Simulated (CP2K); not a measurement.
Input and output of a self-consistent single point for a (111) slab of Sn (cut from a parent of space group no. 227; 2 atoms in the cell) (CP2K).

Computed with PBE, GPW, DZVP-MOLOPT-SR-GTH basis, GTH-PBE potentials (GTH_POTENTIALS) run with CP2K 2026.2.

The change in words: vacuum of 6 angstrom (first run: 14 Å); SURFACE_DIPOLE_CORRECTION: default → T. Reference geometry:
```
Sn
1.0
    4.60218     0.00000     0.00000
    2.30109     3.98561     0.00000
    0.00000     0.00000    16.81831
Sn
2
Direct
  0.58333   0.58333   0.41621
  0.58333   0.58333   0.58379
```

Reference input (self-consistent single point, DFT PBE, GPW, DZVP-MOLOPT-SR-GTH basis, GTH-PBE potentials (GTH_POTENTIALS)): CUTOFF = 400 Ry; REL_CUTOFF = 60 Ry; SMEAR/METHOD = FERMI_DIRAC; ELECTRONIC_TEMPERATURE = 232.09 K; KPOINTS/SCHEME = MONKHORST-PACK 3 3 1; XC_FUNCTIONAL = PBE; Sn/BASIS_SET = DZVP-MOLOPT-SR-GTH; Sn/POTENTIAL = GTH-PBE-q4; METHOD = GPW; EPS_DEFAULT = 1e-10; NGRIDS = 4; SCF_GUESS = ATOMIC. This run's input differs from it in these lines:

```diff
@@ -11,2 +11,4 @@
     POTENTIAL_FILE_NAME GTH_POTENTIALS
+    SURFACE_DIPOLE_CORRECTION T
+    SURF_DIP_DIR Z
     &QS
@@ -63,3 +65,3 @@
     &CELL
-      ABC 4.60218200 4.60218155 16.81830800
+      ABC 4.60218200 4.60218155 8.81831100
       ALPHA_BETA_GAMMA 90.00000000 90.00000000 59.99999673
@@ -69,4 +71,4 @@
       SCALED
-      Sn       0.58333300     0.58333300     0.41621300
-      Sn       0.58333300     0.58333300     0.58378700
+      Sn       0.58333300     0.58333300     0.34020100
+      Sn       0.58333300     0.58333300     0.65979900
     &END COORD
```

Log, with long lists cut:

```
 SCF WAVEFUNCTION OPTIMIZATION

  Step     Update method      Time    Convergence         Total energy    Change

 *******************************************************************************
 *   ___                                                                       *
 *  /   \                                                                      *
 * [ABORT]                                                                     *
 *  \___/       Dipole correction needs more vacuum space above the surface    *
 *    |                                                                        *
   [... lines left out ...]
 * / \                                                    surface_dipole.F:207 *
 *******************************************************************************

 ===== Routine Calling Stack =====

            9 calc_dipsurf_potential
            8 qs_ks_build_kohn_sham_matrix
            7 rebuild_ks_matrix
            6 qs_ks_update_qs_env
            5 scf_env_do_scf_inner_loop
            4 scf_env_do_scf
            3 qs_energies
            2 qs_forces
            1 CP2K
Abort(1) on node 0 (rank 0 in comm 0): application called MPI_Abort(MPI_COMM_WORLD, 1) - process 0
```

The program stopped with an error. 

The starting cell has typed, rounded lattice constants, without a prior relaxation at this level. The slab is cut from that crystal, and its faces are unrelaxed. Its lattice was rescaled by up to half a per cent. Values carry the incompleteness of an atom-centred basis.
